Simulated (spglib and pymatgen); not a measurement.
Space group Pbcm (No. 57); a = 7.430 Å, b = 7.027 Å, c = 5.024 Å, α = β = γ = 90.00°

```csv
atom,site,symmetry,x,y,z
Hf,4d,..m,0.2487,0.0933,0.2500
Fe,4d,..m,0.1084,0.4833,0.2500
Fe,4c,2..,0.6100,0.2500,0.0000
Si,4d,..m,0.4143,0.4511,0.2500
Si,4c,2..,0.0563,0.7500,0.0000
```

Which lines does a powder of this crystal give with Cu Kα radiation (λ = 1.54184 Å)?

Simulated powder pattern, Cu Kα, λ = 1.54184 Å (kinematic, ideal powder, no thermal factors, no anomalous dispersion; the 30 strongest lines at most, above 1 %, up to 2θ = 90°):

| 2θ (°) | I/Imax (%) | hkl |
|---|---|---|
| 17.37 | 29 | (110) |
| 23.95 | 29 | (200) |
| 24.87 | 72 | (111) |
| 31.06 | 41 | (021) |
| 35.16 | 10 | (220) |
| 35.75 | 25 | (002) |
| 38.54 | 33 | (310) |
| 39.60 | 73 | (221) |
| 40.00 | 55 | (112) |
| 40.38 | 68 | (130) |
| 42.69 | 100 | (311) |
| 43.49 | 32 | (202) |
| 44.33 | 48 | (022) |
| 44.38 | 10 | (131) |
| 55.01 | 22 | (132) |
| 57.96 | 8.3 | (113) |
| 58.08 | 12 | (240) |
| 59.19 | 26 | (421) |
| 61.21 | 14 | (241) |
| 62.15 | 8.4 | (402) |
| 66.35 | 24 | (332) |
| 66.81 | 16 | (223) |
| 67.01 | 12 | (511) |
| 69.01 | 24 | (313) |
| 70.76 | 19 | (151) |
| 74.32 | 9.3 | (440) |
| 75.73 | 11 | (004) |
| 77.10 | 9.3 | (441) |
| 82.22 | 10 | (423) |
| 89.53 | 15 | (134)+(630) |

Coordinates from mp-504741 of the Materials Project (computed, not measured). Analysis: spglib and pymatgen, 0.01 Å.
